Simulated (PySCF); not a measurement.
## Computed properties of (Z)-4-aminobut-2-enenitrile (C₄H₆N₂), SMILES C(/C=C\CN)#N

C4H6N2, SMILES N#C/C=C\CN. Geometry optimised at B3LYP-D3(BJ)/def2-SVP. The values are those of a single conformer. All values are computed for the isolated molecule unless a solvent is named; none is compared with measurement here.

**Structure.** All 30 harmonic modes at B3LYP-D3(BJ)/def2-SVP (PySCF) are real, so it is a minimum. With heavy atoms numbered as in [N:1]#[C:2]/[CH:3]=[CH:4]\[CH2:5][NH2:6], the shortest bond between them is N1–C2 at 1.162 Å and the longest C4–C5 at 1.499 Å.

**Vibrations.** The strongest infrared lines (harmonic, unscaled, degenerate partners summed) lie at 824 cm⁻¹ (150 km/mol, H 78 %, N 16 %), 293 cm⁻¹ (37 km/mol, H 72 %, C 18 %, N 9 %), 2980 cm⁻¹ (32 km/mol, H 94 %). The softest mode is at 66 cm⁻¹ and the zero-point energy is 60.7 kcal/mol.

**Electronic structure.** B3LYP/def2-TZVP (PySCF) places the frontier levels at -7.24 and -1.72 eV, a gap of 5.52 eV, and gives a dipole moment of 3.26 D and a mean polarisability of 61.7 bohr³. PBE/def2-TZVP (PySCF) at the same geometry gives -5.98 and -2.45 eV, so its gap is 1.99 eV narrower. An orbital gap is neither the optical nor the fundamental gap.

**Excitations.** TDDFT-PBE0/def2-SVPD (PySCF) has S1 at 4.80 eV (258 nm, f = 0.018, weak); the most intense of the 10 singlets computed lies at 6.15 eV (f = 0.32). T1 (TDA) is at 3.60 eV. TDDFT-PBE/def2-SVPD (PySCF) puts S1 at 3.64 eV. No vertical singlet excitation falls in the visible range (under 3.1 eV).

**NMR.** GIAO shifts at KT2/pcSseg-1 (PySCF) (non-relativistic, atoms alike by connectivity averaged): ¹³C from 51.7 to 157.8 ppm against TMS; ¹H from 0.8 to 6.8 ppm against TMS.

**Solvation.** SMD-ωB97X/6-31G* (PySCF) gives -6.8 kcal/mol in water, -7.0 kcal/mol in 1-octanol, -3.9 kcal/mol in n-hexane (1 M in both phases, gas-phase geometry); of these solvents 1-octanol holds the molecule best.
